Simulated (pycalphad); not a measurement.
## Solubility of Ti in fcc Al

Source of the numbers: pycalphad with the COST 507 light-alloy database (1999); pressure 1 atm. These are 1990s assessments: newer ones move some temperatures and phases. Diffusion is slow at the low end, where real alloys seldom reach equilibrium.

Each column gives the Ti content (at.%) of the matrix in two-phase equilibrium with that one phase alone, all others suspended, so the columns of phases that are not stable there are metastable solubilities; "dissolved" means that the alloy named is a single phase.

```json
[
 {"T (°C)": "227", "against AL3M_D022": "0.012", "against AL11TI5": "1.1", "against AL2TI": "1.3", "stable phases of Al-15Ti (at.%)": "AL3M_D022 + fcc"},
 {"T (°C)": "277", "against AL3M_D022": "0.026", "against AL11TI5": "1.5", "against AL2TI": "1.7", "stable phases of Al-15Ti (at.%)": "AL3M_D022 + fcc"},
 {"T (°C)": "337", "against AL3M_D022": "0.058", "against AL11TI5": "2.0", "against AL2TI": "2.3", "stable phases of Al-15Ti (at.%)": "AL3M_D022 + fcc"},
 {"T (°C)": "387", "against AL3M_D022": "0.10", "against AL11TI5": "2.4", "against AL2TI": "2.8", "stable phases of Al-15Ti (at.%)": "AL3M_D022 + fcc"},
 {"T (°C)": "447", "against AL3M_D022": "0.18", "against AL11TI5": "3.0", "against AL2TI": "3.4", "stable phases of Al-15Ti (at.%)": "AL3M_D022 + fcc"},
 {"T (°C)": "497", "against AL3M_D022": "0.26", "against AL11TI5": "3.5", "against AL2TI": "4.0", "stable phases of Al-15Ti (at.%)": "AL3M_D022 + fcc"},
 {"T (°C)": "547", "against AL3M_D022": "0.37", "against AL11TI5": "4.0", "against AL2TI": "4.6", "stable phases of Al-15Ti (at.%)": "AL3M_D022 + fcc"},
 {"T (°C)": "607", "against AL3M_D022": "0.54", "against AL11TI5": "4.6", "against AL2TI": "5.3", "stable phases of Al-15Ti (at.%)": "AL3M_D022 + fcc"},
 {"T (°C)": "657", "against AL3M_D022": "0.70", "against AL11TI5": "5.1", "against AL2TI": "5.9", "stable phases of Al-15Ti (at.%)": "AL3M_D022 + fcc"}
]
```

**Question.** Fit ln x(Ti) against 1/T for the solubility against AL3M_D022 (mole fractions, points under 5 at.%).

**Answer.** The slope gives Q ≈ 37 kJ per mole of dissolved Ti, with a prefactor of about 0.80; the line misses the points by up to 0.51 %.

Database names, with the compositions (at.%) that they take in these runs: AL3M_D022: Al 75 Ti 25; AL11TI5: Al 68 Ti 32; AL2TI: Al 67 Ti 33.
